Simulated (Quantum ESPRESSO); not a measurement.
Field gradients of NbTl₃Se₄ from PBE PAW (JTH datasets; density from pw.x of a modified build of Quantum ESPRESSO, gradients reconstructed from it by a script). The input of pw.x:

```
&CONTROL
  calculation = 'scf'
  prefix = 'x'
  pseudo_dir = './pseudo'
  outdir = './out'
  tprnfor = .true.
/
&SYSTEM
  ibrav = 0
  nat = 8
  ntyp = 3
  ecutwfc = 40
  ecutrho = 160
  occupations = 'fixed'
  nbnd = 42
/
&ELECTRONS
  conv_thr = 1e-11
/
ATOMIC_SPECIES
Nb 92.906 Nb.GGA_PBE-JTH.UPF
Tl 204.380 Tl.GGA_PBE-JTH.UPF
Se 78.971 Se.GGA_PBE-JTH.UPF
CELL_PARAMETERS angstrom
   -3.978755000000     3.978755000000     3.978755000000
    3.978755000000    -3.978755000000     3.978755000000
    3.978755000000     3.978755000000    -3.978755000000
ATOMIC_POSITIONS crystal
Nb     0.000000000000     0.000000000000     0.000000000000
Tl     0.500000000000     0.500000000000     0.000000000000
Tl     0.000000000000     0.500000000000     0.500000000000
Tl     0.500000000000     0.000000000000     0.500000000000
Se     0.649700000000     0.649700000000     0.649700000000
Se     0.350300000000    -0.000000000000    -0.000000000000
Se    -0.000000000000    -0.000000000000     0.350300000000
Se    -0.000000000000     0.350300000000    -0.000000000000
K_POINTS automatic
4 4 4 0 0 0
```
The geometry is a computed Materials Project entry, not a measured one. It is NbTl3Se4 in I-43m; whether this form has been observed was not checked. Stability against distortions was not tested. The run has no spin polarisation.

Vzz is the sum of three terms, each taken along its main axis: the smooth valence density, the ions (nucleus and frozen core) with the augmentation charges of all other spheres, and the all-electron minus smooth density in the atom's own sphere. The split hangs on the datasets.  Cores are frozen. Tl, Se had no test against all-electron runs. Spin–orbit coupling is left out, a limit on Tl.

| site | smooth valence density | ions and other spheres | own sphere | Vzz (a.u.) |
|---|---|---|---|---|
| Tl (atoms 2, 3, 4) | -0.107 | 0.102 | ___ | ___ |
| Se (atoms 5, 6, 7, 8) | -0.251 | 0.235 | ___ | ___ |

Question: What belongs in the gaps?

Answer: 
- Tl (atoms 2, 3, 4), own sphere: -0.988
- Tl (atoms 2, 3, 4), Vzz (a.u.): -0.993
- Se (atoms 5, 6, 7, 8), own sphere: -0.623
- Se (atoms 5, 6, 7, 8), Vzz (a.u.): -0.639
